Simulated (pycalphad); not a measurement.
Phase fractions of Zn-17.47Al (wt.%)

Source of the numbers: pycalphad with the COST 507 light-alloy database (1999); pressure 1 atm. The data set is of 1999 and partly superseded. Phase fractions are per mole of atoms.

```
T (°C)  liquid    fcc  hcp (Zn)
------  ------  -----  --------
497      1.000      -         -
457      0.875  0.125         -
417      0.426  0.574         -
377          -  1.000         -
337          -  0.961     0.039
297          -  0.875     0.125
257          -  0.371     0.629
217          -  0.359     0.641
177          -  0.352     0.648
137          -  0.348     0.652
97           -  0.344     0.656
```
